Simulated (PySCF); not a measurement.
Gas-phase reaction: GeBr2 + 4 Ge2H6 → 3 Ge3H8 + Br2

Energies from PySCF, thermal terms from the rigid-rotor harmonic-oscillator model, ideal gas at 1 bar. † marks an energy on the PBE0/def2-TZVP geometry and frequencies; other levels use their own. CCSD(T) freezes the core. All species are closed-shell singlets. Br, Ge: all electrons, no relativistic terms. CCSD(T) isn't extrapolated to the basis-set limit.

PBE/def2-SVP gives ΔH°(298 K) = 147 kJ.

What do r2SCAN/def2-TZVP†, PBE0/def2-TZVP, CCSD(T)/def2-SVP† give?

r2SCAN/def2-TZVP†: 138 kJ; PBE0/def2-TZVP: 135 kJ; CCSD(T)/def2-SVP†: 144 kJ. For scale, ΔH°(298 K) is 147 kJ at this level, 143 kJ at ωB97M-V/def2-TZVP†, and runs from 110 to 180 kJ over the 18 levels computed († marks an energy on the PBE0/def2-TZVP geometry).
